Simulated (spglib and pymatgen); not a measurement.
Simulated powder pattern, Co Kα, λ = 1.79026 Å (kinematic, ideal powder, no thermal factors, no anomalous dispersion; the 14 strongest lines at most, above 1 %, up to 2θ = 90°):

| 2θ (°) | I/Imax (%) |
|---|---|
| 26.43 | 1.5 |
| 29.44 | 4.7 |
| 37.44 | 1.3 |
| 46.42 | 100 |
| 48.56 | 1.4 |
| 53.99 | 32 |
| 54.41 | 16 |
| 62.69 | 1.4 |
| 79.88 | 11 |
| 80.22 | 22 |

Question: To which candidate does the pattern belong?
A. PdPt, R-3m, hexagonal axes (No. 166), a = b = 2.7668 Å, c = 13.6811 Å, α = β = 90.00°, γ = 120.00°
B. PdPt3, I4/mmm (No. 139), a = b = 3.9439 Å, c = 7.8315 Å, α = β = γ = 90.00°
C. PtS2, P-3m1 (No. 164), a = b = 3.5487 Å, c = 5.5971 Å, α = β = 90.00°, γ = 120.00°
D. GePt, Pnma (No. 62), a = 5.7560 Å, b = 3.7300 Å, c = 6.1116 Å, α = β = γ = 90.00°

Answer: B, PdPt3, I4/mmm (No. 139), a = b = 3.9439 Å, c = 7.8315 Å, α = β = γ = 90.00°

Other candidates: PdPt, DFT-relaxed, Materials Project mp-1219908; GePt, DFT-relaxed, Materials Project mp-542640; PtS2, DFT-relaxed, Materials Project mp-762.

Structure: Materials Project mp-1186450, relaxed with DFT. (spglib and pymatgen; tolerance 0.01 Å.)
